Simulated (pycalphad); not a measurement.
## Effect of W content in Ti-W

All values are pycalphad results on the COST 507 light-alloy database (1999) (1 atm), not direct measurements. These are 1990s assessments: newer ones move some temperatures and phases. Amounts are mole fractions of atoms. Kinetics are ignored, which matters at the lower temperatures.

Q: One of these alloys has its liquidus at 2049 K, its solidus at 1978 K, and holds hcp 0.97, bcc 0.03 at 610 K. Which?
A) Ti-1.29W (at.%)
B) Ti-2.59W (at.%)
C) Ti-1.94W (at.%)
D) Ti-3.88W (at.%)
E) Ti-0.65W (at.%)

A: B, Ti-2.59W (at.%). The others: Ti-0.65W (at.%), liquidus 1969, solidus 1950; Ti-1.29W (at.%), liquidus 1996, solidus 1960; Ti-1.94W (at.%), liquidus 2023, solidus 1969; Ti-3.88W (at.%), liquidus 2100, solidus 1995
